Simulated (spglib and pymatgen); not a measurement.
An unreduced description of a crystal follows.

```yaml
crystal:
  lattice:
    - [7.99771, 0.00000, 0.00000]
    - [5.08933, 9.64836, 0.00000]
    - [5.10888, -1.42031, 9.63298]
  atoms:
    - { symbol: K, position: [0.31166, 0.48928, 0.72269] }
    - { symbol: K, position: [0.93286, 0.35368, 0.94909] }
    - { symbol: K, position: [0.62226, 0.92148, 0.83589] }
    - { symbol: K, position: [0.86806, 0.44928, 0.31089] }
    - { symbol: K, position: [0.89036, 0.16088, 0.61119] }
    - { symbol: K, position: [0.35416, 0.68208, 0.06059] }
    - { symbol: K, position: [0.12226, 0.92148, 0.83589] }
    - { symbol: K, position: [0.37646, 0.39368, 0.36089] }
    - { symbol: Mg, position: [0.38166, 0.04838, 0.28119] }
    - { symbol: Mg, position: [0.86286, 0.79458, 0.39059] }
    - { symbol: Mo, position: [0.81326, 0.73898, 0.09639] }
    - { symbol: Mo, position: [0.96556, 0.07208, 0.22569] }
    - { symbol: Mo, position: [0.27896, 0.77088, 0.44609] }
    - { symbol: Mo, position: [0.43126, 0.10398, 0.57539] }
    - { symbol: Mo, position: [0.78916, 0.56178, 0.65209] }
    - { symbol: Mo, position: [0.45536, 0.28118, 0.01969] }
    - { symbol: O, position: [0.15526, 0.76738, 0.34439] }
    - { symbol: O, position: [0.45546, 0.84768, 0.36179] }
    - { symbol: O, position: [0.42696, 0.59398, 0.46589] }
    - { symbol: O, position: [0.78906, 0.99528, 0.30999] }
    - { symbol: O, position: [0.71926, 0.43468, 0.63079] }
    - { symbol: O, position: [0.68676, 0.13668, 0.88969] }
    - { symbol: O, position: [0.62316, 0.92388, 0.56789] }
    - { symbol: O, position: [0.99186, 0.48138, 0.70499] }
    - { symbol: O, position: [0.34276, 0.22878, 0.19049] }
    - { symbol: O, position: [0.81756, 0.24898, 0.20589] }
    - { symbol: O, position: [0.07626, 0.86978, 0.61399] }
    - { symbol: O, position: [0.90176, 0.61418, 0.48129] }
    - { symbol: O, position: [0.31666, 0.14138, 0.45729] }
    - { symbol: O, position: [0.71486, 0.62018, 0.10279] }
    - { symbol: O, position: [0.16826, 0.97318, 0.05779] }
    - { symbol: O, position: [0.62136, 0.91908, 0.10389] }
    - { symbol: O, position: [0.52966, 0.22278, 0.56899] }
    - { symbol: O, position: [0.21186, 0.13698, 0.74379] }
    - { symbol: O, position: [0.92786, 0.70158, 0.21449] }
    - { symbol: O, position: [0.03266, 0.70598, 0.92799] }
    - { symbol: O, position: [0.52526, 0.40828, 0.04099] }
    - { symbol: O, position: [0.08926, 0.07558, 0.32739] }
    - { symbol: O, position: [0.25266, 0.36158, 0.96679] }
    - { symbol: O, position: [0.55776, 0.70628, 0.78209] }
```

Question: Determine the space group and list the independent atoms.

Answer: Triclinic, point group -1, Pearson symbol aP40; the primitive cell holds 40 atoms. Sites, in one of the equivalent choices of origin:

Space group P-1 (No. 2); a = 7.9977 Å, b = 10.0772 Å, c = 10.1566 Å, α = 92.97°, β = 106.52°, γ = 106.77°

```
atom  site  symmetry       x       y       z
----  ----  --------  ------  ------  ------
K       1g        -1  0.0000  0.5000  0.5000
K       2i         1  0.2172  0.2606  0.7247
K       2i         1  0.2514  0.9722  0.0250
K       2i         1  0.6440  0.0678  0.3868
K       1h        -1  0.5000  0.5000  0.5000
Mg      2i         1  0.1684  0.3731  0.0547
Mo      2i         1  0.2310  0.6825  0.2395
Mo      2i         1  0.1234  0.1403  0.3162
Mo      2i         1  0.6163  0.3494  0.1102
O       2i         1  0.2130  0.7155  0.4079
O       2i         1  0.1665  0.2848  0.4462
O       2i         1  0.4418  0.8013  0.2331
O       2i         1  0.1176  0.1927  0.1454
O       2i         1  0.2353  0.5024  0.2320
O       2i         1  0.2986  0.0599  0.3691
O       2i         1  0.9051  0.0132  0.2949
O       2i         1  0.3874  0.3459  0.0085
O       2i         1  0.7853  0.4262  0.0259
O       2i         1  0.6072  0.1725  0.1300
O       2i         1  0.6804  0.4483  0.2781
O       2i         1  0.0357  0.7199  0.1214
```

The structure is the DFT-relaxed one (GGA, GGA+U or r2SCAN) of Materials Project entry mp-1211857. By spglib and pymatgen, symprec 0.01 Å.
